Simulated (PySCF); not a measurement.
Gas-phase reaction: MgH + H ⇌ MgH2

Energies from PySCF (xtb for GFN2), thermal terms from the rigid-rotor harmonic-oscillator model, ideal gas at 1 bar. † marks an energy on the PBE0/def2-TZVP geometry and frequencies; other levels use their own. CCSD(T) freezes the core. Open shells (unrestricted): MgH (multiplicity 2), H (multiplicity 2); the rest are closed-shell singlets. GFN2 has no spin-polarisation term. For Mg the outer core is correlated in a valence basis, which is rough. MgH2: computed as isolated molecules; such fragments, hydroxides, amides, oligomers or adducts are transient or little studied in the gas. CCSD(T) isn't extrapolated to the basis-set limit; its ΔH°(298 K) is -278.0 kJ in def2-SVP and -290.0 kJ in def2-TZVPP. The harmonic model lacks anharmonicity and excited electronic states, which grow with temperature; levels with a mode under 35 cm⁻¹ are left out.

ΔH° and ΔS° at 298 K: CCSD(T)/def2-TZVPP† -290 kJ, -113 J/K; GFN2-xTB -447 kJ, -110 J/K; PBE/def2-SVP -276 kJ, -114 J/K; PBE/def2-TZVP† -273 kJ, -113 J/K.

Question: With the heat capacities included, give log10 K (1 bar) at 600, 1000, 1200, 2000, 2500 K from CCSD(T)/def2-TZVPP†, GFN2-xTB, PBE/def2-SVP, PBE/def2-TZVP†.

Answer: 
| T (K) | CCSD(T)/def2-TZVPP† | GFN2-xTB | PBE/def2-SVP | PBE/def2-TZVP† |
|---|---|---|---|---|
| 600 | 19.2 | 33.1 | 18.0 | 17.8 |
| 1000 | 9.1 | 17.5 | 8.3 | 8.2 |
| 1200 | 6.5 | 13.6 | 5.8 | 5.8 |
| 2000 | 1.4 | 5.8 | 1.0 | 1.0 |
| 2500 | -0.1 | 3.5 | -0.4 | -0.4 |
